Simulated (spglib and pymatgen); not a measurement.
Space group P-62m (No. 189); a = b = 12.636 Å, c = 3.982 Å, α = β = 90.00°, γ = 120.00°

```tsv
atom	site	symmetry	x	y	z
Ce	3g	m2m	0.1856	0.1856	0.5000
Ce	2c	-6..	0.3333	0.6667	0.0000
P	3f	m2m	0.0000	0.1858	0.0000
P	6k	m..	0.1701	0.4766	0.5000
P	3f	m2m	0.0000	0.6262	0.0000
Ru	3f	m2m	0.0000	0.4453	0.0000
Ru	3g	m2m	0.7163	0.7163	0.5000
Ru	6j	m..	0.1837	0.3764	0.0000
Ru	6k	m..	0.1263	0.6344	0.5000
Ru	1a	-62m	0.0000	0.0000	0.0000
```

**Question.** List the spots of the zero-order Laue zone for the beam along [1 -1 0].

**Answer.** one of each Friedel pair, out to 0.79 1/Å (kinematic intensities, thin crystal, no double diffraction; above 0.5 % of the strongest):

| hkl | g (1/Å) | d (Å) | I (%) |
|---|---|---|---|
| 111 | 0.297 | 3.369 | 0.6 |
| 1 1 -1 | 0.297 | 3.369 | 0.6 |
| 220 | 0.317 | 3.159 | 4.5 |
| 221 | 0.404 | 2.475 | 46 |
| 2 2 -1 | 0.404 | 2.475 | 46 |
| 330 | 0.475 | 2.106 | 3.3 |
| 002 | 0.502 | 1.991 | 100 |
| 331 | 0.537 | 1.862 | 2.2 |
| 3 3 -1 | 0.537 | 1.862 | 2.2 |
| 222 | 0.594 | 1.684 | 2.3 |
| 2 2 -2 | 0.594 | 1.684 | 2.3 |
| 441 | 0.681 | 1.468 | 4.0 |
| 4 4 -1 | 0.681 | 1.468 | 4.0 |
| 332 | 0.691 | 1.447 | 1.7 |
| 3 3 -2 | 0.691 | 1.447 | 1.7 |
| 550 | 0.791 | 1.264 | 6.4 |

The structure is the DFT-relaxed one (GGA, GGA+U or r2SCAN) of Materials Project entry mp-1203369. Worked out with spglib and pymatgen to 0.01 Å.
